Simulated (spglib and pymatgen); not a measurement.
```cif
data_Cl16K8Zn4
_chemical_formula_sum 'K8 Zn4 Cl16'
_space_group_name_H-M_alt 'Pna21'
_space_group_IT_number 33
_space_group_name_Hall 'P 2c -2n'
_cell_length_a 8.87528
_cell_length_b 12.57362
_cell_length_c 7.15892
_cell_angle_alpha 90.000
_cell_angle_beta 90.000
_cell_angle_gamma 90.000
loop_
_atom_site_label
_atom_site_type_symbol
_atom_site_symmetry_multiplicity
_atom_site_Wyckoff_symbol
_atom_site_fract_x
_atom_site_fract_y
_atom_site_fract_z
_atom_site_occupancy
K1 K 4 a 0.01728 0.31949 0.23976 1
K2 K 4 a 0.11789 0.07126 0.74274 1
Zn1 Zn 4 a 0.21615 0.42456 0.75679 1
Cl1 Cl 4 a 0.32632 0.35125 0.01193 1
Cl2 Cl 4 a 0.18300 0.09115 0.24565 1
Cl3 Cl 4 a 0.03447 0.57401 0.29028 1
Cl4 Cl 4 a 0.19163 0.83712 0.00686 1
```

Task: Treat the ions as point charges K +1, Zn +2, Cl -1: what are the Madelung potentials and the lattice sum per formula unit?

Result: Ewald energy -43.20 eV per K2ZnCl4 (-4168 kJ/mol). Potentials: K (4a at 0.017, 0.319, 0.240) -8.53 V, K (4a at 0.118, 0.071, 0.743) -7.31 V, Zn (4a) -16.94 V, Cl (4a at 0.326, 0.351, 0.012) 9.04 V, Cl (4a at 0.183, 0.091, 0.246) 9.03 V, Cl (4a at 0.034, 0.574, 0.290) 9.64 V, Cl (4a at 0.192, 0.837, 0.007) 8.96 V (zero of potential: the cell average). This is the point-charge term alone, without repulsion, polarisation or covalency.

Structure: Materials Project mp-618177, relaxed with DFT. By spglib and pymatgen, symprec 0.01 Å.
